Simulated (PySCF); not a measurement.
Gas-phase reaction: WF6 + H2O → WF5OH + HF

Energies from PySCF, thermal terms from the rigid-rotor harmonic-oscillator model, ideal gas at 1 bar. † marks an energy on the PBE0/def2-TZVP geometry and frequencies. MP2 freezes the core. All species are closed-shell singlets. W: scalar-relativistic def2 core potential, no spin-orbit coupling. WF5OH: computed as isolated molecules; such fragments, hydroxides, amides, oligomers or adducts are transient or little studied in the gas. MP2 isn't extrapolated to the basis-set limit; its ΔH°(298 K) is 6.2 kJ in def2-SVP and 8.7 kJ in def2-TZVPP. The harmonic model lacks anharmonicity and excited electronic states, which grow with temperature; levels with a mode under 35 cm⁻¹ are left out. Soft modes under 120 cm⁻¹ make the harmonic entropy rough for WF5OH.

ΔH° and ΔS° at 298 K: MP2/def2-TZVPP† 9 kJ, 29 J/K; PBE0/def2-QZVP† 18 kJ, 29 J/K; LDA/def2-TZVP† 10 kJ, 29 J/K; ωB97M-V/def2-TZVP† 15 kJ, 29 J/K; ωB97X-V/def2-TZVP† 17 kJ, 29 J/K.

Problem. With the heat capacities included, give log10 K (1 bar) at 800, 1400, 1800, 2000, 2500 K from MP2/def2-TZVPP†, PBE0/def2-QZVP†, LDA/def2-TZVP†, ωB97M-V/def2-TZVP†, ωB97X-V/def2-TZVP†.

Solution. 
```json
[
 {"T (K)": "800", "MP2/def2-TZVPP†": "1.1", "PBE0/def2-QZVP†": "0.5", "LDA/def2-TZVP†": "1.0", "ωB97M-V/def2-TZVP†": "0.7", "ωB97X-V/def2-TZVP†": "0.6"},
 {"T (K)": "1400", "MP2/def2-TZVPP†": "1.5", "PBE0/def2-QZVP†": "1.2", "LDA/def2-TZVP†": "1.5", "ωB97M-V/def2-TZVP†": "1.3", "ωB97X-V/def2-TZVP†": "1.2"},
 {"T (K)": "1800", "MP2/def2-TZVPP†": "1.7", "PBE0/def2-QZVP†": "1.4", "LDA/def2-TZVP†": "1.6", "ωB97M-V/def2-TZVP†": "1.5", "ωB97X-V/def2-TZVP†": "1.4"},
 {"T (K)": "2000", "MP2/def2-TZVPP†": "1.7", "PBE0/def2-QZVP†": "1.5", "LDA/def2-TZVP†": "1.7", "ωB97M-V/def2-TZVP†": "1.6", "ωB97X-V/def2-TZVP†": "1.5"},
 {"T (K)": "2500", "MP2/def2-TZVPP†": "1.9", "PBE0/def2-QZVP†": "1.7", "LDA/def2-TZVP†": "1.8", "ωB97M-V/def2-TZVP†": "1.7", "ωB97X-V/def2-TZVP†": "1.7"}
]
```
